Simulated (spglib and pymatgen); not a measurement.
## GaPO$_{4}$: a form to analyse

An unreduced description of a crystal follows.

```
GaPO4
1.0
   -2.44937     7.34811    -3.70748
    2.44937    -2.44937     3.70748
    4.89874     0.00000     0.00000
Ga O P
1 4 1
Direct
  0.24249   0.58161   0.77939
  0.82760   0.89680   0.77695
  0.24005   0.84909   0.92436
  0.51485   0.12389   0.36450
  0.38746   0.45666   0.05175
  0.49249   0.33161   0.02939
```

Problem. What is the symmetry of this crystal? Give space group, standard cell and sites.

Solution. Tetragonal, point group -4, Pearson symbol tI12; the primitive cell holds 6 atoms. Sites, in one of the equivalent choices of origin:

Space group I-4 (No. 82); a = b = 4.899 Å, c = 7.415 Å, α = β = γ = 90.00°

| atom | site | symmetry | x | y | z |
|---|---|---|---|---|---|
| Ga | 2a | -4.. | 0.0000 | 0.0000 | 0.0000 |
| P | 2d | -4.. | 0.5000 | 0.0000 | 0.2500 |
| O | 8g | 1 | 0.3626 | 0.2201 | 0.3650 |

Coordinates from mp-677335 of the Materials Project (computed, not measured). Analysis: spglib and pymatgen, 0.01 Å.
